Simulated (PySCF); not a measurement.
Gas-phase reaction: SnH4 + H2S → SnS + 6 H

Computed with PySCF and rigid-rotor harmonic-oscillator thermochemistry at 1 bar. † marks an energy on the PBE0/def2-TZVP geometry and frequencies; other levels use their own. MP2 freezes the core. Open shells (unrestricted): H (multiplicity 2); the rest are closed-shell singlets. Sn: scalar-relativistic def2 core potential, no spin-orbit coupling. MP2 isn't extrapolated to the basis-set limit; its ΔH°(298 K) is 1158.1 kJ in def2-SVP and 1195.8 kJ in def2-TZVPP. The harmonic model lacks anharmonicity and excited electronic states, which grow with temperature; levels with a mode under 35 cm⁻¹ are left out.

ΔH° and ΔS° at 298 K: BLYP/def2-TZVP† 1235 kJ, 497 J/K; HF/def2-TZVP† 1006 kJ, 497 J/K; M06-2X/def2-TZVP† 1259 kJ, 497 J/K; MP2/def2-SVP† 1158 kJ, 497 J/K; MP2/def2-TZVPP† 1196 kJ, 497 J/K; PBE/def2-SVP 1210 kJ, 497 J/K.

### Question
With the heat capacities included, give log10 K (1 bar) at 500, 800, 1200, 1400, 1800 K from BLYP/def2-TZVP†, HF/def2-TZVP†, M06-2X/def2-TZVP†, MP2/def2-SVP†, MP2/def2-TZVPP†, PBE/def2-SVP.

### Answer
```tsv
T (K)	BLYP/def2-TZVP†	HF/def2-TZVP†	M06-2X/def2-TZVP†	MP2/def2-SVP†	MP2/def2-TZVPP†	PBE/def2-SVP
500	-102.6	-78.7	-105.1	-94.6	-98.5	-100.1
800	-53.5	-38.5	-55.0	-48.5	-50.9	-51.9
1200	-25.9	-15.9	-26.9	-22.5	-24.2	-24.9
1400	-17.9	-9.4	-18.8	-15.1	-16.5	-17.1
1800	-7.3	-0.7	-8.0	-5.1	-6.2	-6.7
```
